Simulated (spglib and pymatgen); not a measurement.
Space group Cmmm (No. 65); a = 4.468 Å, b = 13.657 Å, c = 4.459 Å, α = 90.00°, β = 90.00°, γ = 90.00°

| atom | site | symmetry | x | y | z |
|---|---|---|---|---|---|
| Sc | 4j | m2m | 0.5000 | 0.3436 | 0.5000 |
| In | 4i | m2m | 0.0000 | 0.3239 | 0.0000 |
| In | 2c | mmm | 0.0000 | 0.5000 | 0.5000 |
| In | 2a | mmm | 0.0000 | 0.0000 | 0.0000 |

**Question.** Which reflections appear in the electron diffraction pattern down [211]?

**Answer.** one of each Friedel pair, out to 0.98 1/Å (kinematic intensities, thin crystal, no double diffraction; above 0.5 % of the strongest):

```
hkl      g (1/Å)  d (Å)  I (%)
-------  -------  -----  -----
1 -1 -1    0.325  3.075    0.6
1 -3 1     0.386  2.594    100
2 -4 0     0.535  1.869    0.8
2 -6 2     0.771  1.297     25
3 -7 1     0.874  1.144    0.6
3 -3 -3    0.976  1.025     15
```

Coordinates from mp-1206268 of the Materials Project (computed, not measured). By spglib and pymatgen, symprec 0.01 Å.
